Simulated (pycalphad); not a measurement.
**Phase fractions of Cu-5.839Li-76.2Mg-3.627Al (wt.%)**

Source of the numbers: pycalphad with the COST 507 light-alloy database (1999); pressure 1 atm. The database dates from 1999; later assessments differ in places, in temperatures and in the compounds included. The system is extrapolated from its subsystems; higher-order compounds may be missing. Amounts are mole fractions of atoms. Kinetics are ignored, which matters at the lower temperatures.

```
T (°C)  liquid    bcc    hcp  LAVES_C15  LAVES_C36   ALLI
------  ------  -----  -----  ---------  ---------  -----
577      1.000      -      -          -          -      -
527          ?      ?      -          -          -      -
477          -  0.491  0.392      0.117          -      -
427          -  0.429  0.453      0.118          -      -
377          -      ?      ?          ?          -      -
327          -  0.353  0.526      0.121          -      -
277          -  0.330  0.548      0.122          -      -
227          -  0.314  0.563      0.123          -      -
177          -  0.303  0.574      0.124          -      -
127          -  0.296  0.579      0.102      0.022      -
77           -  0.270  0.603      0.119          -  0.008
```

Task: Fill in the missing entries.

Result: 
- 527, liquid: 0.807
- 527, bcc: 0.193
- 377, bcc: 0.385
- 377, hcp: 0.496
- 377, LAVES_C15: 0.120

Database names, with the compositions (at.%) that they take in these runs: LAVES_C15: Cu 42-44 Mg 33 Al 23-25; LAVES_C36: Cu 38 Mg 33 Al 29; ALLI: Li 50 Al 43 Mg 7.
